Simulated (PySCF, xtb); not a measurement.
p-xylylene (C₈H₈), SMILES C=c1ccc(=C)cc1.

Harmonic wavenumbers (cm⁻¹) from GFN2-xTB run with xtb at its own minimum, in rising order: 87, 240, 315, 337, 393, 439, 448, 593, 614, 673, 692, 786, 835, 842, 843, 850, 856, 928, 929, 943, 959, 966, 1139, 1194, 1268, 1320, 1330, 1398, 1411, 1426, 1584, 1610, 1635, 1647, 3062, 3063, 3076, 3078, 3106, 3107, 3134, 3136.

### Question
What does B3LYP-D3(BJ)/def2-SVP (PySCF) give at its own minimum? (An estimate is asked for; the answer gives what the named calculation found.)

### Answer
109, 278, 325, 384, 402, 468, 490, 629, 656, 705, 762, 789, 815, 839, 848, 895, 906, 950, 976, 988, 1018, 1021, 1149, 1193, 1307, 1356, 1366, 1406, 1465, 1469, 1614, 1642, 1678, 1716, 3145, 3145, 3168, 3168, 3185, 3188, 3245, 3245. Paired by order, the mean absolute difference is 44 cm⁻¹ and the zero-point energies are 80.5 and 83.1 kcal/mol.
